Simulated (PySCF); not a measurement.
Gas-phase reaction: SnO₂ + Sn(OH)₂ + 3 Cl₂ = 2 SnHCl₃ + 4 O

Energies from PySCF, thermal terms from the rigid-rotor harmonic-oscillator model, ideal gas at 1 bar. † marks an energy on the PBE0/def2-TZVP geometry and frequencies. CCSD(T) freezes the core. Open shells (unrestricted): O (multiplicity 3, electronic degeneracy 9); the rest are closed-shell singlets. Spin-orbit splitting is ignored; it lowers the true energy and changes the entropy of O. B3LYP is the form with VWN-RPA correlation. Sn: scalar-relativistic def2 core potential, no spin-orbit coupling. SnO₂, Sn(OH)₂, SnHCl₃: computed as isolated molecules; such fragments, hydroxides, amides, oligomers or adducts are transient or little studied in the gas. CCSD(T) isn't extrapolated to the basis-set limit; its ΔH°(298 K) is 349.9 kJ in def2-SVP and 577.4 kJ in def2-TZVPP. The harmonic model lacks anharmonicity and excited electronic states, which grow with temperature; levels with a mode under 35 cm⁻¹ are left out. Internal rotation in Sn(OH)₂ is treated as a harmonic vibration of one conformer, which makes the entropy rough. Soft modes under 120 cm⁻¹ make the harmonic entropy rough for SnHCl₃. Warning, large T1 diagnostic: SnO₂ (CCSD(T)/def2-SVP†).

| level | ΔE electronic, kJ | ΔH°(298 K), kJ | ΔS°(298 K), J/K | ΔG°(1600 K), kJ |
|---|---|---|---|---|
| B3LYP/def2-TZVP† | 704 | 678 | 119 | 448 |
| CCSD(T)/def2-SVP† | 376 | 350 | 119 | 119 |
| M06-2X/def2-TZVP† | 623 | 598 | 119 | 367 |
| PBE0/def2-QZVP† | 656 | 630 | 119 | 399 |
| PBE0/def2-SVP† | 482 | 456 | 119 | 226 |
ΔH° is lowest at CCSD(T)/def2-SVP† and highest at B3LYP/def2-TZVP†. No reference value is set beside these.
